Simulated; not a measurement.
Input (BLYP/def2-TZVPD):

Input for the program:
```yaml
crystal:
  periodic: [false, false, false]
  atoms:
    - {symbol: C, position_ang: [-0.20275196, -1.77438383, -0.11775255]}
    - {symbol: C, position_ang: [0.88075420, -1.24765456, -0.99248390]}
    - {symbol: C, position_ang: [1.79426889, -0.19679180, -0.31804729]}
    - {symbol: C, position_ang: [1.16520318, 1.18175422, -0.16155439]}
    - {symbol: S, position_ang: [-0.31328909, 1.29257381, 0.89678671]}
    - {symbol: C, position_ang: [-1.53058218, 0.40034018, -0.12420632]}
    - {symbol: C, position_ang: [-1.52628402, -1.11677877, 0.06779840]}
    - {symbol: H, position_ang: [-0.00995590, -2.68413462, 0.43703197]}
    - {symbol: H, position_ang: [0.46519758, -0.80296856, -1.90540239]}
    - {symbol: H, position_ang: [1.51258501, -2.07901642, -1.31510893]}
    - {symbol: H, position_ang: [2.69798940, -0.08144484, -0.92720771]}
    - {symbol: H, position_ang: [2.10965633, -0.56950852, 0.65886919]}
    - {symbol: H, position_ang: [1.87789430, 1.86778461, 0.29940679]}
    - {symbol: H, position_ang: [0.90741727, 1.59612225, -1.13993264]}
    - {symbol: H, position_ang: [-2.50533770, 0.80653306, 0.14831612]}
    - {symbol: H, position_ang: [-1.35337279, 0.67365638, -1.16597918]}
    - {symbol: H, position_ang: [-2.27000864, -1.54032381, -0.62961663]}
    - {symbol: H, position_ang: [-1.90308800, -1.34679287, 1.06851215]}
basis:
  gaussian:
    orbitals: def2-TZVPD
hamiltonian:
  xc: {name: BLYP}
magnetization: {spin_polarized: true, initial_magnetization: 1}
output: {forces: true}
```

Output:

```
Functional definition: BLYP
integrals: 0.50 GiB planned
1898 factors; their error is unknown
0.56 GiB of the device are held for the grids
2.74 GiB of device memory are held for the factors and their scratch space
mean field: 3.62 GiB planned
mean field evaluation 1: about -17193.7588 eV, gradient 8.5e1 eV
mean field evaluation 2: about -16683.5577 eV, gradient 2.6e2 eV
mean field evaluation 4: about -17230.8532 eV, gradient 2.6e1 eV
mean field evaluation 8: about -17234.3363 eV, gradient 5.3e-1 eV
mean field evaluation 16: about -17234.2494 eV, gradient 5.6e-3 eV
mean field -17234.24936276 eV, -633.3469822878 hartree, gradient 4.3e-5 eV, S^2 0.753243; 0 other end points of the search recorded, 0 dependent functions left out
the calculation of the forces begins
reference -17234.24982444 eV, -633.3469992542 hartree; 32, 31 occupied and 335, 336 virtual orbitals, 1898 factors
Total energy: -17234.24982444 eV, -633.3469992542 hartree
Atom 0 at    -0.202752    -1.774384    -0.117753 Å, force    -0.006151    -0.060574    -0.017995 eV/Å
Atom 1 at     0.880754    -1.247655    -0.992484 Å, force    -0.050953    -0.146031    -0.036685 eV/Å
Atom 2 at     1.794269    -0.196792    -0.318047 Å, force     0.124365     0.024125     0.020064 eV/Å
Atom 3 at     1.165203     1.181754    -0.161554 Å, force     0.110410     0.060538    -0.036304 eV/Å
Atom 4 at    -0.313289     1.292574     0.896787 Å, force    -0.072595     0.312800     0.445661 eV/Å
Atom 5 at    -1.530582     0.400340    -0.124206 Å, force    -0.141344     0.007794    -0.057133 eV/Å
Atom 6 at    -1.526284    -1.116779     0.067798 Å, force     0.018443    -0.081913     0.024204 eV/Å
Atom 7 at    -0.009956    -2.684135     0.437032 Å, force     0.039609    -0.215827     0.119121 eV/Å
Atom 8 at     0.465198    -0.802969    -1.905402 Å, force    -0.065818     0.084507    -0.214702 eV/Å
Atom 9 at     1.512585    -2.079016    -1.315109 Å, force     0.143337    -0.179437    -0.078712 eV/Å
Atom 10 at     2.697989    -0.081445    -0.927208 Å, force     0.210463     0.019474    -0.127746 eV/Å
Atom 11 at     2.109656    -0.569509     0.658869 Å, force     0.095146    -0.082124     0.194244 eV/Å
Atom 12 at     1.877894     1.867785     0.299407 Å, force     0.150242     0.155234     0.090686 eV/Å
Atom 13 at     0.907417     1.596122    -1.139933 Å, force    -0.037907     0.109290    -0.208628 eV/Å
Atom 14 at    -2.505338     0.806533     0.148316 Å, force    -0.215214     0.094212     0.048144 eV/Å
Atom 15 at    -1.353373     0.673656    -1.165979 Å, force     0.004902     0.073156    -0.220933 eV/Å
Atom 16 at    -2.270009    -1.540324    -0.629617 Å, force    -0.196869    -0.100756    -0.146908 eV/Å
Atom 17 at    -1.903088    -1.346793     1.068512 Å, force    -0.110067    -0.074468     0.203622 eV/Å
Dipole moment:     0.060691    -0.160733    -0.287953 e Å
```

It need not be the lowest isomer of its formula.
